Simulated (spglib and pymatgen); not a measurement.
Space group P-62m (No. 189); a = b = 7.8122 Å, c = 3.9592 Å, α = β = 90.00°, γ = 120.00°

```
atom  site  symmetry       x       y       z
----  ----  --------  ------  ------  ------
Pr      3g       m2m  0.3987  0.3987  0.5000
Hg      3f       m2m  0.0000  0.2636  0.0000
Pd      2c      -6..  0.3333  0.6667  0.0000
Pd      1b      -62m  0.0000  0.0000  0.5000
```

**Question.** Generate every atomic position in the conventional cell.

**Answer.** 9 atoms, in fractional coordinates:

| atom | x | y | z |
|---|---|---|---|
| Pr | 0.0000 | 0.6013 | 0.5000 |
| Pr | 0.3987 | 0.3987 | 0.5000 |
| Pr | 0.6013 | 0.0000 | 0.5000 |
| Hg | 0.0000 | 0.2636 | 0.0000 |
| Hg | 0.2636 | 0.0000 | 0.0000 |
| Hg | 0.7364 | 0.7364 | 0.0000 |
| Pd | 0.3333 | 0.6667 | 0.0000 |
| Pd | 0.6667 | 0.3333 | 0.0000 |
| Pd | 0.0000 | 0.0000 | 0.5000 |

The structure is the DFT-relaxed one (GGA, GGA+U or r2SCAN) of Materials Project entry mp-1078674. Analysis: spglib and pymatgen, 0.01 Å.
